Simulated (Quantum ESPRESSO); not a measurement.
Field gradients of Rb3YBr6 from the PAW reconstruction of the field gradient on a scalar-relativistic PBE ground state (a modified build of Quantum ESPRESSO, JTH datasets). The input of pw.x:

```
&CONTROL
  calculation = 'scf'
  prefix = 'x'
  pseudo_dir = './pseudo'
  outdir = './out'
  tprnfor = .true.
/
&SYSTEM
  ibrav = 0
  nat = 10
  ntyp = 3
  ecutwfc = 40
  ecutrho = 160
  occupations = 'fixed'
  nbnd = 44
/
&ELECTRONS
  conv_thr = 1e-11
/
ATOMIC_SPECIES
Rb 85.468 Rb.GGA_PBE-JTH.UPF
Y 88.906 Y.GGA_PBE-JTH.UPF
Br 79.904 Br.GGA_PBE-JTH.UPF
CELL_PARAMETERS angstrom
    0.000000000000     6.055955000000     6.055955000000
    6.055955000000     0.000000000000     6.055955000000
    6.055955000000     6.055955000000     0.000000000000
ATOMIC_POSITIONS crystal
Rb     0.750000000000     0.750000000000     0.750000000000
Rb     0.250000000000     0.250000000000     0.250000000000
Rb     0.500000000000     0.500000000000     0.500000000000
Y      0.000000000000     0.000000000000    -0.000000000000
Br     0.769300000000     0.230700000000     0.230700000000
Br     0.230700000000     0.769300000000     0.769300000000
Br     0.230700000000     0.769300000000     0.230700000000
Br     0.769300000000     0.230700000000     0.769300000000
Br     0.230700000000     0.230700000000     0.769300000000
Br     0.769300000000     0.769300000000     0.230700000000
K_POINTS automatic
3 3 3 0 0 0
```
The geometry is a computed Materials Project entry, not a measured one. It is Rb3YBr6 in Fm-3m; whether this form has been observed was not checked. Stability against distortions was not tested. The run has no spin polarisation.

Vzz is the sum of three terms, each taken along its main axis: the smooth valence density, the ions (nucleus and frozen core) with the augmentation charges of all other spheres, and the all-electron minus smooth density in the atom's own sphere. The split hangs on the datasets.  Cores are frozen. Against all-electron runs on small test molecules, this scheme's |Vzz| missed by −5 % on Br.

```tsv
site	smooth valence density	ions and other spheres	own sphere	Vzz (a.u.)
Br (atoms 5, 6, 7, 8, 9, 10)	-0.200	0.218	___	___
```

Problem. Fill in the missing entries.

Solution. 
- Br (atoms 5, 6, 7, 8, 9, 10), own sphere: 0.724
- Br (atoms 5, 6, 7, 8, 9, 10), Vzz (a.u.): 0.743
